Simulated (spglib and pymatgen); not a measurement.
**Sm3MnGaS7 in P6₃**

Space group P6₃ (No. 173); a = b = 9.9746 Å, c = 6.0664 Å, α = β = 90.00°, γ = 120.00°

```tsv
atom	site	symmetry	x	y	z
Sm	6c	1	0.3752	0.2342	0.2454
Mn	2a	3..	0.0000	0.0000	0.0229
Ga	2b	3..	0.3333	0.6667	0.1689
S	6c	1	0.0937	0.2414	0.2965
S	6c	1	0.0948	0.5797	0.0097
S	2b	3..	0.6667	0.3333	0.0401
```

Q: Generate every atomic position in the conventional cell.

A: 24 atoms, in fractional coordinates:

| atom | x | y | z |
|---|---|---|---|
| Sm | 0.1410 | 0.3752 | 0.7454 |
| Sm | 0.2342 | 0.8590 | 0.7454 |
| Sm | 0.3752 | 0.2342 | 0.2454 |
| Sm | 0.6248 | 0.7658 | 0.7454 |
| Sm | 0.7658 | 0.1410 | 0.2454 |
| Sm | 0.8590 | 0.6248 | 0.2454 |
| Mn | 0.0000 | 0.0000 | 0.0229 |
| Mn | 0.0000 | 0.0000 | 0.5229 |
| Ga | 0.3333 | 0.6667 | 0.1689 |
| Ga | 0.6667 | 0.3333 | 0.6689 |
| S | 0.0937 | 0.2414 | 0.2965 |
| S | 0.1477 | 0.9063 | 0.2965 |
| S | 0.2414 | 0.1477 | 0.7965 |
| S | 0.7586 | 0.8523 | 0.2965 |
| S | 0.8523 | 0.0937 | 0.7965 |
| S | 0.9063 | 0.7586 | 0.7965 |
| S | 0.0948 | 0.5797 | 0.0097 |
| S | 0.4203 | 0.5151 | 0.0097 |
| S | 0.4849 | 0.9052 | 0.0097 |
| S | 0.5151 | 0.0948 | 0.5097 |
| S | 0.5797 | 0.4849 | 0.5097 |
| S | 0.9052 | 0.4203 | 0.5097 |
| S | 0.3333 | 0.6667 | 0.5401 |
| S | 0.6667 | 0.3333 | 0.0401 |

The structure is the DFT-relaxed one (GGA, GGA+U or r2SCAN) of Materials Project entry mp-1191873. By spglib and pymatgen, symprec 0.01 Å.
